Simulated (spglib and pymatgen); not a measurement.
Space group Cm (No. 8); a = 9.3508 Å, b = 10.1268 Å, c = 6.8653 Å, α = γ = 90.00°, β = 91.22°

```
atom  site  symmetry       x       y       z
----  ----  --------  ------  ------  ------
Cs      2a         m  0.0215  0.5000  0.5907
B       2a         m  0.4918  0.5000  0.5122
B       4b         1  0.2581  0.2354  0.9797
Pb      2a         m  0.4515  0.5000  0.0651
F       4b         1  0.0496  0.1132  0.4212
F       2a         m  0.3412  0.5000  0.4810
F       2a         m  0.0276  0.0000  0.7141
F       4b         1  0.2580  0.3597  0.8758
F       4b         1  0.3350  0.1418  0.8778
F       4b         1  0.1128  0.1948  0.9982
F       4b         1  0.3196  0.2609  0.1658
```

Expand the sites to the full conventional cell.

34 atoms, in fractional coordinates:

```
atom       x       y       z
----  ------  ------  ------
Cs    0.0215  0.5000  0.5907
Cs    0.5215  0.0000  0.5907
B     0.4918  0.5000  0.5122
B     0.9918  0.0000  0.5122
B     0.2581  0.2354  0.9797
B     0.2581  0.7646  0.9797
B     0.7581  0.2646  0.9797
B     0.7581  0.7354  0.9797
Pb    0.4515  0.5000  0.0651
Pb    0.9515  0.0000  0.0651
F     0.0496  0.1132  0.4212
F     0.0496  0.8868  0.4212
F     0.5496  0.3868  0.4212
F     0.5496  0.6132  0.4212
F     0.3412  0.5000  0.4810
F     0.8412  0.0000  0.4810
F     0.0276  0.0000  0.7141
F     0.5276  0.5000  0.7141
F     0.2580  0.3597  0.8758
F     0.2580  0.6403  0.8758
F     0.7580  0.1403  0.8758
F     0.7580  0.8597  0.8758
F     0.3350  0.1418  0.8778
F     0.3350  0.8582  0.8778
F     0.8350  0.3582  0.8778
F     0.8350  0.6418  0.8778
F     0.1128  0.1948  0.9982
F     0.1128  0.8052  0.9982
F     0.6128  0.3052  0.9982
F     0.6128  0.6948  0.9982
F     0.3196  0.2609  0.1658
F     0.3196  0.7391  0.1658
F     0.8196  0.2391  0.1658
F     0.8196  0.7609  0.1658
```

Structure: Materials Project mp-1004528, relaxed with DFT. (spglib and pymatgen; tolerance 0.01 Å.)
